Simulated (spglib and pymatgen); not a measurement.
# Cs3InF6 structure problem

The cell below is in an arbitrary setting: basis, origin, orientation and order of atoms are not standard.

```
CELL_PARAMETERS angstrom
      1.97812     3.95521    -5.25925
     -8.54114    -0.32351    14.49974
     -0.41826     2.65133     6.32549
ATOMIC_POSITIONS crystal
  Cs 0.59645 0.93141 0.93237
  Cs 0.59645 0.68141 0.93237
  Cs 0.59645 0.18141 0.93237
  F  0.59645 0.21732 0.36055
  F  0.59645 0.64550 0.50419
  F  0.16827 0.21732 0.93237
  F  0.02463 0.64550 0.93237
  F  0.16827 0.21732 0.36055
  F  0.02463 0.64550 0.50419
  In 0.59645 0.43141 0.93237
```

Question: Reduce this cell to its standard setting and name the space group.

Answer: Cubic, point group m-3m, Pearson symbol cF40; the primitive cell holds 10 atoms. Sites, in one of the equivalent choices of origin:

Space group Fm-3m (No. 225); a = b = c = 9.718 Å, α = β = γ = 90.00°

| atom | site | symmetry | x | y | z |
|---|---|---|---|---|---|
| Cs | 8c | -43m | 0.2500 | 0.2500 | 0.2500 |
| Cs | 4b | m-3m | 0.5000 | 0.5000 | 0.5000 |
| In | 4a | m-3m | 0.0000 | 0.0000 | 0.0000 |
| F | 24e | 4m.m | 0.0000 | 0.0000 | 0.2141 |

Structure: Materials Project mp-1112970, relaxed with DFT. (spglib and pymatgen; tolerance 0.01 Å.)
